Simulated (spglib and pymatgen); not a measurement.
```cif
data_Ag2Ho2Pb2
_chemical_formula_sum 'Ho2 Ag2 Pb2'
_space_group_name_H-M_alt 'P63mc'
_space_group_IT_number 186
_space_group_name_Hall 'P 6c -2c'
_cell_length_a 4.75882
_cell_length_b 4.75882
_cell_length_c 7.47968
_cell_angle_alpha 90.000
_cell_angle_beta 90.000
_cell_angle_gamma 120.000
loop_
_atom_site_label
_atom_site_type_symbol
_atom_site_symmetry_multiplicity
_atom_site_Wyckoff_symbol
_atom_site_fract_x
_atom_site_fract_y
_atom_site_fract_z
_atom_site_occupancy
Ho1 Ho 2 a 0.00000 0.00000 0.01365 1
Ag1 Ag 2 b 0.66667 0.33333 0.33364 1
Pb1 Pb 2 b 0.33333 0.66667 0.23261 1
```

Task: How many optical modes are there at Γ, of which symmetry, and which show in IR and Raman spectra?

Result: Point group 6mm, 6 atoms in the primitive cell, 18 modes. Γ = 3A1 + 3B1 + 3E1 + 3E2. Acoustic: A1 + E1. IR active: 2A1 + 2E1. Raman active: 2A1 + 2E1 + 3E2. Silent: 3B1. (Labels as in phonopy's character tables, standard setting.)

Coordinates from mp-31449 of the Materials Project (computed, not measured). (spglib and pymatgen; tolerance 0.01 Å.)
